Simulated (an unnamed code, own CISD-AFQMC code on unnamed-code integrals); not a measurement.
H2Si, SMILES `[SiH2]` (lower singlet) (charge 0, multiplicity 1). This singlet lies 0.89 eV below the relaxed triplet at the level composite: frozen-core CCSD(T) with HF/cc-pV5Z and the correlation energy extrapolated as X^-3 from cc-pVQZ and cc-pV5Z, plus full CI minus CCSD(T) in cc-pVDZ // PBE0-D3(BJ)/def2-TZVP (unnamed code).

Cartesian coordinates (Å):
SMILES: [SiH2]
```xyz
3

Si    -0.0030     0.7116     0.0000
H     -1.0885    -0.3604     0.0000
H      1.0915    -0.3511     0.0000
```
Charge 0, multiplicity 1.

Frozen-core correlation energies in cc-pVDZ at a geometry from PBE0-D3(BJ)/def2-TZVP, on an HF energy of -290.01833 Ha (<S^2> = 0.00, restricted and unstable towards unrestricted orbitals). Wave-function levels are from the unnamed code, the walk from an own CISD-AFQMC code on the unnamed code integrals (time step 0.005/Ha, trial state from CCSD amplitudes, largest double 0.11).

```json
[
 {"level": "MP2", "correlation energy (mHa)": "-88.3"},
 {"level": "CCSD", "correlation energy (mHa)": "-116.8"},
 {"level": "CCSD(T)", "correlation energy (mHa)": "-119.1"},
 {"level": "full CI", "correlation energy (mHa)": "-119.8"}
]
```

Q: What correlation energy does phaseless AFQMC give, and where does it lie among these levels?

A: -119.7 ± 0.1 mHa (one standard error). AFQMC minus each level: MP2 -31.3 mHa, CCSD -2.8 mHa, CCSD(T) -0.6 mHa, full CI +0.1 mHa.
